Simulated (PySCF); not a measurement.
Gas-phase reaction: 2 GeH₃F + GeH₂ = Ge₃H₈ + F₂

Energies from PySCF, thermal terms from the rigid-rotor harmonic-oscillator model, ideal gas at 1 bar. † marks an energy on the PBE0/def2-TZVP geometry and frequencies; other levels use their own. MP2 and CCSD(T) freeze the core. All species are closed-shell singlets. Ge: all electrons, no relativistic terms. GeH₂: computed as isolated molecules; such fragments, hydroxides, amides, oligomers or adducts are transient or little studied in the gas. MP2 isn't extrapolated to the basis-set limit. CCSD(T) isn't extrapolated to the basis-set limit.

MP2/def2-TZVPP† gives ΔH°(298 K) = 423 kJ.

### Question
What do PBE0/def2-TZVP, CCSD(T)/def2-SVP†, PBE/def2-SVP give?

### Answer
PBE0/def2-TZVP: 395 kJ; CCSD(T)/def2-SVP†: 409 kJ; PBE/def2-SVP: 362 kJ. For scale, ΔH°(298 K) is 423 kJ at this level, 422 kJ at ωB97M-V/def2-TZVP†, and runs from 345 to 525 kJ over the 18 levels computed.
